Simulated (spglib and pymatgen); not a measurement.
# Dy6Al2SiS14 structure problem

This cell was written in a non-standard basis with a shifted origin.

```
CELL_PARAMETERS angstrom
     -4.84317     8.38861     5.94916
     -9.68633     0.00000     0.00000
      4.84317    -8.38861     0.00000
ATOMIC_POSITIONS crystal
  Al 0.57963 0.72436 0.82853
  Al 0.47393 0.05770 0.38950
  Dy 0.88803 0.94303 0.98646
  Dy 0.40073 0.09173 0.87276
  Dy 0.40073 0.58013 0.28226
  Dy 0.40073 0.50123 0.79386
  Dy 0.88803 0.87483 0.50606
  Dy 0.88803 0.35523 0.91826
  S  0.81123 0.58853 0.16026
  S  0.62923 0.20383 0.78826
  S  0.34563 0.82243 0.83826
  S  0.34563 0.48063 0.44886
  S  0.12253 0.30193 0.84676
  S  0.81123 0.96033 0.19596
  S  0.62923 0.15503 0.39866
  S  0.34563 0.87003 0.49646
  S  0.12253 0.24903 0.47366
  S  0.61873 0.39103 0.20096
  S  0.81123 0.62423 0.82416
  S  0.09993 0.05770 0.01550
  S  0.62923 0.81423 0.44746
  S  0.12253 0.62213 0.79386
  Si 0.97723 0.39103 0.55946
```

Problem. Determine the space group and list the independent atoms.

Solution. Trigonal, point group 3, Pearson symbol hP23; the primitive cell holds 23 atoms. Sites, in one of the equivalent choices of origin:

Space group P3 (No. 143); a = b = 9.686 Å, c = 5.949 Å, α = β = 90.00°, γ = 120.00°

| atom | site | symmetry | x | y | z |
|---|---|---|---|---|---|
| Dy | 3d | 1 | 0.2993 | 0.1102 | 0.9398 |
| Dy | 3d | 1 | 0.0358 | 0.5520 | 0.4271 |
| Al | 1c | 3.. | 0.6667 | 0.3333 | 0.1187 |
| Al | 1b | 3.. | 0.3333 | 0.6667 | 0.0130 |
| Si | 1a | 3.. | 0.0000 | 0.0000 | 0.5163 |
| S | 1a | 3.. | 0.0000 | 0.0000 | 0.1578 |
| S | 1b | 3.. | 0.3333 | 0.6667 | 0.6390 |
| S | 3d | 1 | 0.4307 | 0.1975 | 0.3503 |
| S | 3d | 1 | 0.5686 | 0.0896 | 0.8847 |
| S | 3d | 1 | 0.1420 | 0.2311 | 0.6616 |
| S | 3d | 1 | 0.1872 | 0.4232 | 0.1683 |

Structure: Materials Project mp-1225400, relaxed with DFT. Analysis: spglib and pymatgen, 0.01 Å.
